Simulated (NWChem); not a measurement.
System: C3H8Sn; SMILES C=[CH][SnH2][CH3]

```xyz
12

Sn     0.3158    -0.4412     0.0000
C     -1.7723    -0.9587     0.0000
C      0.4947     1.6937     0.0000
C     -0.5593     2.5150     0.0000
H      1.0930    -1.0858    -1.3925
H      1.0930    -1.0858     1.3925
H     -2.2639    -0.5516     0.8949
H     -1.8884    -2.0516     0.0000
H     -2.2639    -0.5516    -0.8949
H      1.4996     2.1349     0.0000
H     -1.5924     2.1474     0.0000
H     -0.4445     3.6062     0.0000
```
Atoms are numbered in this order, from 1.

All runs: NWChem. Medium grid unless said otherwise, to which SCAN and Minnesota functionals are sensitive. The geometry was optimised at PBE0/def2-SVP. Not confirmed as a minimum by frequencies. def2 effective core potentials on Sn; no spin-orbit coupling. Hybrids' shares of exact exchange are those that their runs print; pure functionals count as 0. The functionals differ in more than this share.

| row | share of exact exchange | highest occupied level (eV) |
|---|---|---|
| PBE/def2-SVP | 0.00 | -6.56 |
| revPBE/def2-SVP | 0.00 | -6.51 |
| B3LYP/def2-SVP | 0.20 | -7.44 |
| PBE0/def2-SVP | 0.25 | -7.71 |
| r2SCAN0/def2-SVP | 0.25 | -7.88 |
| MN15/def2-SVP | 0.44 | withheld |
| M05-2X/def2-SVP | 0.56 | -8.97 |
| Hartree-Fock/def2-SVP | 1.00 | -10.17 |

Fit a straight line of the last column on the one before it, predict the withheld value, and compare with the run.


1. Means of the 7 shown rows: x = 0.323, y = -7.891. Slope Σ(x − x̄)(y − ȳ)/Σ(x − x̄)² = -2.744/0.7489 = -3.664; intercept -6.708.
2. The shown rows scatter about the line by 0.177 (root mean square); the largest residual is -0.26, at r2SCAN0/def2-SVP.
3. At x = 0.44 (MN15/def2-SVP; inside the shown range) the line gives -8.32.
4. The run gives -8.36, -0.04 from the line, 0.2 times the scatter.
